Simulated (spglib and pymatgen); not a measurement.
# ZrNi3 in P6₃/mmc

```cif
data_Ni6Zr2
_chemical_formula_sum 'Zr2 Ni6'
_space_group_name_H-M_alt 'P63/mmc'
_space_group_IT_number 194
_space_group_name_Hall '-P 6c 2c'
_cell_length_a 5.26463
_cell_length_b 5.26463
_cell_length_c 4.26897
_cell_angle_alpha 90.000
_cell_angle_beta 90.000
_cell_angle_gamma 120.000
loop_
_atom_site_label
_atom_site_type_symbol
_atom_site_symmetry_multiplicity
_atom_site_Wyckoff_symbol
_atom_site_fract_x
_atom_site_fract_y
_atom_site_fract_z
_atom_site_occupancy
Zr1 Zr 2 c 0.33333 0.66667 0.25000 1
Ni1 Ni 6 h 0.31175 0.15588 0.25000 1
```

Question: What layers does a cut along (110) meet, and what is the surface unit cell?

Answer: Surface mesh 4.269 Å × 9.119 Å, angle 90.0°, area 38.93 Å². The stacking repeats (up to a lateral shift) every 2.632 Å. Layers (atoms within 0.1 Å grouped), per mesh:

```
layer  height (Å)    atoms  gap to next (Å)
-----  ----------  -------  ---------------
1            0.00      Ni2             0.17
2            0.17      Ni2             1.23
3            1.40  Ni2 Zr2             1.23
```

Structure: Materials Project mp-485, relaxed with DFT. By spglib and pymatgen, symprec 0.01 Å.
